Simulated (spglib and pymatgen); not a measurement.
A powder of BaAl$_{2}$ is cubic.

Simulated powder pattern, Co Kα, λ = 1.79026 Å (kinematic, ideal powder, no thermal factors, no anomalous dispersion; the 18 strongest lines at most, above 1 %, up to 2θ = 90°):

```
2θ (°)  I/Imax (%)
------  ----------
20.94           51
34.53           94
40.73          100
42.63          5.9
49.64          6.0
54.44           13
61.87           36
66.09           33
72.83           22
76.75         10.0
83.16           16
86.96           12
88.23          2.3
```

Q: What lattice and cell parameters give these lines?

A: With 1/d² = (h² + k² + l²)/a², the values of sin²θ stand in the ratios 3 : 8 : 11 : 12 : 16 : 19 : 24 : 27 : 32 : 35 : 40 : 43 : 44. Centring F, a = b = c = 8.530 Å, α = β = γ = 90.00°. Lines: 20.94° (111), 34.53° (220), 40.73° (311), 42.63° (222), 49.64° (400), 54.44° (331), 61.87° (422), 66.09° (511)+(333), 72.83° (440), 76.75° (531), 83.16° (620), 86.96° (533), 88.23° (622). The structure behind the pattern has space group Fd-3m, origin choice 1 (No. 227); the lines alone need not fix it.

Coordinates from mp-551 of the Materials Project (computed, not measured). By spglib and pymatgen, symprec 0.01 Å.
